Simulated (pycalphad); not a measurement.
CALPHAD calculation (pycalphad, COST 507 light-alloy database (1999)), 1 atm. No gas phase is included, though pure Mg would boil below 1352 °C. The database dates from 1999; later assessments differ in places, in temperatures and in the compounds included. Amounts are mole fractions of atoms.

Q: Give the equilibrium state of Mg-93.3Y (at.%) at 402 °C.

A: hcp, fraction 0.919, with 97.1 Y at.%; MGY_GAMMA, fraction 0.081, with 50.0 Y at.%.

Q: Give the equilibrium state of Mg-93.3Y (at.%) at 1352 °C.

A: hcp, fraction 0.939, with 93.5 Y at.%; bcc, fraction 0.061, with 90.8 Y at.%.

Database names, with the compositions (at.%) that they take in these runs: MGY_GAMMA: Mg 50 Y 50.
